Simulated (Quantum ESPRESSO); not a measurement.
Input and output of a self-consistent single point for SrTe (P1, 2 atoms in the cell) (Quantum ESPRESSO).

Method: PBE, SSSP 1.1.2 efficiency (PBE) pseudopotentials (plane waves; Quantum ESPRESSO).

The change in words: atoms moved at random. Reference geometry:
```yaml
crystal:
  lattice:
    - [-3.33599, 0.00000, 3.33599]
    - [0.00000, 3.33599, 3.33599]
    - [-3.33599, 3.33599, 0.00000]
  atoms:
    - { symbol: Sr, position: [0.00000, 0.00000, 0.00000] }
    - { symbol: Te, position: [0.50000, 0.50000, 0.50000] }
```

Reference input (self-consistent single point, DFT, PBE, plane waves, SSSP 1.1.2 efficiency (PBE) pseudopotentials): ecutwfc = 40 Ry; ecutrho = 320 Ry; occupations = smearing; smearing = fermi-dirac; degauss = 0.000734986 Ry; potentials = {Sr: Sr_pbe_v1.uspp.F.UPF, Te: Te_pbe_v1.uspp.F.UPF}; K_POINTS = automatic 9 9 9 0 0 0; conv_thr = 1e-10 Ry; mixing_beta = 0.7. This run's input differs from it in these lines:

```diff
@@ -9,4 +9,3 @@
 &system
-   ibrav = 2
-   A = 6.67198800
+   ibrav = 0
    nat = 2
@@ -26,5 +25,9 @@
 Te   127.6000  Te_pbe_v1.uspp.F.UPF
+CELL_PARAMETERS angstrom
+   0.00000000     3.33599400     3.33599400
+   3.33599400     0.00000000     3.33599400
+   3.33599400     3.33599400     0.00000000
 ATOMIC_POSITIONS angstrom
-Sr    0.00000000    0.00000000    0.00000000
-Te   -3.33599400    3.33599400    3.33599400
+Sr    0.02240787    0.01914861   -0.03142173
+Te    3.31358613    3.31684539    3.36741573
 K_POINTS automatic
```

Output (repeated stretches shortened):

```
     Self-consistent Calculation

     iteration #  1     ecut=    40.00 Ry     beta= 0.70

     Threshold (ethr) on eigenvalues was too large:
     Diagonalizing with lowered threshold

     negative rho (up, down):  6.471E-02 0.000E+00

     total energy              =     -96.87158166 Ry
     estimated scf accuracy    <       0.08685939 Ry

     iteration #  2     ecut=    40.00 Ry     beta= 0.70

     negative rho (up, down):  6.564E-02 0.000E+00

     total energy              =     -96.89737375 Ry
     estimated scf accuracy    <       0.01639581 Ry

     iteration #  3     ecut=    40.00 Ry     beta= 0.70

     negative rho (up, down):  6.624E-02 0.000E+00

     total energy              =     -96.90018866 Ry
     estimated scf accuracy    <       0.00046955 Ry

   [... 6 blocks of this kind left out ...]

     iteration # 10     ecut=    40.00 Ry     beta= 0.70

     negative rho (up, down):  6.606E-02 0.000E+00

     total energy              =     -96.90040468 Ry
     estimated scf accuracy    <          4.4E-10 Ry

     iteration # 11     ecut=    40.00 Ry     beta= 0.70

     negative rho (up, down):  6.606E-02 0.000E+00
     End of self-consistent calculation

     Number of k-points >= 100: set verbosity='high' to print the bands.

     the Fermi energy is     6.6007 ev

!    total energy              =     -96.90040468 Ry
     estimated scf accuracy    <          4.6E-11 Ry
     smearing contrib. (-TS)   =       0.00000000 Ry
     internal energy E=F+TS    =     -96.90040468 Ry

     convergence has been achieved in  11 iterations

     negative rho (up, down):  6.606E-02 0.000E+00

     Forces acting on atoms (cartesian axes, Ry/au):

     atom    1 type  1   force =    -0.00445180   -0.00379571    0.00629300
     atom    2 type  2   force =     0.00445180    0.00379571   -0.00629300

     Total force =     0.012151     Total SCF correction =     0.000001

     negative rho (up, down):  6.606E-02 0.000E+00
          total   stress  (Ry/bohr**3)                   (kbar)     P=        7.70
   0.00005111  -0.00000108   0.00000178            7.52       -0.16        0.26
  -0.00000108   0.00004965   0.00000152           -0.16        7.30        0.22
   0.00000178   0.00000152   0.00005636            0.26        0.22        8.29

   JOB DONE.
```

The run converged in 11 iterations. Against the reference run the free energy goes up by 4.8 meV/atom, the pressure hardly changes (0.70 to 0.77 GPa), the largest force goes from 0.000 to 0.221 eV/Å and the gap on the mesh goes from 1.724 to 1.743 eV.

The starting cell has typed, rounded lattice constants, without a prior relaxation at this level. Its lattice was rescaled by a random factor within 2.5 % of one. For this run, on top of that: atoms moved at random. Spin-orbit coupling is off.

Cost on one core of a shared machine: roughly 3 min.
